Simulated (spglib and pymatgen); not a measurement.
# Nb6Sn5 in Immm

Space group Immm (No. 71); a = 5.6761 Å, b = 9.2847 Å, c = 16.9280 Å, α = β = γ = 90.00°

```
atom  site  symmetry       x       y       z
----  ----  --------  ------  ------  ------
Nb      4i       mm2  0.0000  0.0000  0.3459
Nb      4e       2mm  0.2415  0.0000  0.0000
Nb      8k        -1  0.2500  0.2500  0.2500
Nb      8l       m..  0.0000  0.2709  0.0843
Sn      4i       mm2  0.0000  0.0000  0.1676
Sn      4j       mm2  0.0000  0.5000  0.2054
Sn      4f       2mm  0.2445  0.0000  0.5000
Sn      8l       m..  0.0000  0.3068  0.3960
```

Q: Do the factor-group analysis of the Γ-point phonons.

A: Point group mmm, 22 atoms in the primitive cell, 66 modes. Γ = 9Ag + 4B1g + 7B2g + 7B3g + 5Au + 12B1u + 12B2u + 10B3u. Acoustic: B1u + B2u + B3u. IR active: 11B1u + 11B2u + 9B3u. Raman active: 9Ag + 4B1g + 7B2g + 7B3g. Silent: 5Au. (Labels as in phonopy's character tables, standard setting.)

The structure is the DFT-relaxed one (GGA, GGA+U or r2SCAN) of Materials Project entry mp-1192223. By spglib and pymatgen, symprec 0.01 Å.
